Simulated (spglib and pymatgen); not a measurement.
Simulated powder pattern, Cu Kα, λ = 1.54184 Å (kinematic, ideal powder, no thermal factors, no anomalous dispersion; the 14 strongest lines at most, above 1 %, up to 2θ = 90°):

| 2θ (°) | I/Imax (%) |
|---|---|
| 20.87 | 90 |
| 34.40 | 3.2 |
| 40.58 | 100 |
| 42.47 | 87 |
| 49.44 | 34 |
| 54.22 | 23 |
| 65.81 | 32 |
| 72.52 | 34 |
| 76.42 | 18 |
| 86.57 | 12 |
| 87.82 | 36 |

Q: Which structure gives this pattern?
A. ScAl3, Pm-3m (No. 221), a = b = c = 4.0878 Å, α = β = γ = 90.00°
B. ScIr2, Fd-3m, origin choice 1 (No. 227), a = b = c = 7.3735 Å, α = β = γ = 90.00°
C. ScIr, Pm-3m (No. 221), a = b = c = 3.2184 Å, α = β = γ = 90.00°
D. IrF3, R-3c, hexagonal axes (No. 167), a = b = 4.9589 Å, c = 13.7148 Å, α = β = 90.00°, γ = 120.00°

A: B, ScIr2, Fd-3m, origin choice 1 (No. 227), a = b = c = 7.3735 Å, α = β = γ = 90.00°

Other candidates: ScAl3, DFT-relaxed, Materials Project mp-2121; ScIr, DFT-relaxed, Materials Project mp-1129; IrF3, DFT-relaxed, Materials Project mp-2437.

Structure: Materials Project mp-2263, relaxed with DFT. By spglib and pymatgen, symprec 0.01 Å.
